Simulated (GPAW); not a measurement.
Convergence study of the plane-wave cutoff for KI (I4mm, 2 atoms in the cell)

```
KI
1.0
    0.00000     3.51733     3.51733
    3.51733     0.00000     3.51733
    3.51733     3.51733     0.00000
K I
1 1
Direct
  0.00711   0.00711   0.99289
  0.50000   0.50000   0.50000
```

Computed with LDA (Perdew-Wang 92), GPAW PAW datasets LDA (gpaw-data 1.0.1) (plane waves; GPAW).

Base settings: mode = pw; ecut = 550 eV; xc = LDA; kpts = 2 2 2; mesh shift (steps) = 0 0 0; occupations.name = fermi-dirac; occupations.width = 0.05 eV; nbands = -6; convergence.density = 1e-05 e/electron; convergence.bands = -4.

The second cell is the first with its lattice scaled by 0.98.

The mesh stays at the base's, so the ladder's end is converged at best in this setting alone.

Only quantities that move along the ladder and can be compared are tabulated; the gap is left out on so coarse a mesh.

The count of work is k-points × plane waves × bands × iterations; it is no time. 

The starting cell has typed, rounded lattice constants, without a prior relaxation at this level. Its lattice was rescaled by up to half a per cent. One atom was moved a little off its site on purpose.

```csv
ecut,free energy less the last step's (meV/atom),energy of the compressed cell less the first (meV/atom),pressure (GPa),count of work / last
190 eV,333.94,1.43,-0.73,0.038
220 eV,312.41,-5.28,-1.03,0.051
250 eV,257.63,-5.86,-1.68,0.083
275 eV,200.45,-2.73,-1.93,0.078
300 eV,154.73,-9.74,-1.91,0.100
330 eV,98.93,-1.17,-1.69,0.11
385 eV,36.93,0.10,-1.11,0.13
440 eV,12.20,-1.38,-0.73,0.19
495 eV,3.45,-0.64,-0.54,0.24
550 eV,1.16,-0.76,-0.47,0.28
605 eV,0.52,-0.73,-0.45,0.27
660 eV,0.33,-0.71,-0.45,0.36
740 eV,0.19,-0.72,-0.44,0.40
825 eV,0.09,-0.72,-0.44,0.48
960 eV,0.02,-0.72,-0.44,0.65
1100 eV,0.00,-0.72,-0.44,0.73
1320 eV,0.00,-0.72,-0.44,1.0
```

Coarsest ecut that holds the energy of the compressed cell less the first within 0.5 meV/atom of the last step, with all finer ones: 495 eV, at 0.24 of the last step's count of work; the step before is off by 0.67 meV/atom.

Coarsest ecut that holds the free energy within 2 meV/atom of the last step, with all finer ones: 550 eV, at 0.28 of the last step's count of work; the step before is off by 3.4 meV/atom.

Coarsest ecut that holds the pressure within 0.5 GPa of the last step, with all finer ones: 440 eV, at 0.19 of the last step's count of work; the step before is off by 0.67 GPa.

The energy difference between the two cells stays within 1 meV/atom of the last step's from 330 eV on, the total only from 605 eV on: much of the error is common to both cells and cancels.
